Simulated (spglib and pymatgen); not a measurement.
Space group Cmcm (No. 63); a = 3.835 Å, b = 9.908 Å, c = 12.752 Å, α = β = γ = 90.00°

| atom | site | symmetry | x | y | z |
|---|---|---|---|---|---|
| Hf | 8f | m.. | 0.0000 | 0.0751 | 0.1174 |
| Hf | 4c | m2m | 0.0000 | 0.3649 | 0.2500 |
| Co | 8f | m.. | 0.0000 | 0.2180 | 0.5826 |
| Si | 8f | m.. | 0.0000 | 0.3890 | 0.0409 |
| Si | 4c | m2m | 0.0000 | 0.6648 | 0.2500 |

Describe the stacking of atomic layers parallel to (100) and the surface mesh of an ideal cut.

Surface mesh 9.908 Å × 12.752 Å, angle 90.0°, area 126.34 Å². The stacking repeats (up to a lateral shift) every 1.918 Å. Layers (atoms within 0.1 Å grouped), per mesh:

| layer | height (Å) | atoms | gap to next (Å) |
|---|---|---|---|
| 1 | 0.00 | Co4 Hf6 Si6 | 1.92 |

Structure: Materials Project mp-1188987, relaxed with DFT. Analysis: spglib and pymatgen, 0.01 Å.
